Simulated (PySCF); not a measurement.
(1-fluorocyclopropyl)methanol (C4H7FO), SMILES OCC1(F)CC1.

Geometry: TPSSh-D3(BJ)/def2-SVP. One conformer was computed; it need not be the lowest.

Level of theory: TDDFT-PBE/def2-SVPD run with PySCF.

Vertical excitations. 

### Question
List the lowest excited states. (An estimate is asked for; the answer gives what the named calculation found.)

### Answer

```json
[
 {"state": "S1", "energy (eV)": "6.41", "λ (nm)": "194", "f": "0.003", "main pairs": "HOMO→LUMO 99 %"},
 {"state": "S2", "energy (eV)": "6.80", "λ (nm)": "182", "f": "0.013", "main pairs": "HOMO→LUMO+1 96 %"},
 {"state": "S3", "energy (eV)": "6.86", "λ (nm)": "181", "f": "0.019", "main pairs": "HOMO−1→LUMO 96 %"},
 {"state": "S4", "energy (eV)": "7.19", "λ (nm)": "173", "f": "0.011", "main pairs": "HOMO→LUMO+2 85 %"},
 {"state": "S5", "energy (eV)": "7.24", "λ (nm)": "171", "f": "0.044", "main pairs": "HOMO−1→LUMO+1 70 %, HOMO→LUMO+3 25 %"},
 {"state": "S6", "energy (eV)": "7.25", "λ (nm)": "171", "f": "0.018", "main pairs": "HOMO→LUMO+3 72 %, HOMO−1→LUMO+1 18 %"},
 {"state": "S7", "energy (eV)": "7.52", "λ (nm)": "165", "f": "0.012", "main pairs": "HOMO−2→LUMO 99 %"},
 {"state": "S8", "energy (eV)": "7.69", "λ (nm)": "161", "f": "0.006", "main pairs": "HOMO−1→LUMO+2 86 %"},
 {"state": "S9", "energy (eV)": "7.72", "λ (nm)": "161", "f": "0.009", "main pairs": "HOMO→LUMO+4 78 %, HOMO−1→LUMO+3 22 %"},
 {"state": "S10", "energy (eV)": "7.74", "λ (nm)": "160", "f": "0.006", "main pairs": "HOMO−1→LUMO+3 67 %, HOMO→LUMO+4 19 %, HOMO−1→LUMO+2 12 %"},
 {"state": "T1", "energy (eV)": "6.22", "λ (nm)": "199", "f": "0", "main pairs": "HOMO→LUMO 97 %"},
 {"state": "T2", "energy (eV)": "6.66", "λ (nm)": "186", "f": "0", "main pairs": "HOMO→LUMO+1 95 %"},
 {"state": "T3", "energy (eV)": "6.71", "λ (nm)": "185", "f": "0", "main pairs": "HOMO−1→LUMO 96 %"},
 {"state": "T4", "energy (eV)": "7.07", "λ (nm)": "175", "f": "0", "main pairs": "HOMO→LUMO+2 87 %"}
]
```
Triplets are in the Tamm–Dancoff approximation, which puts them higher than full response would, so one can lie above its singlet here.
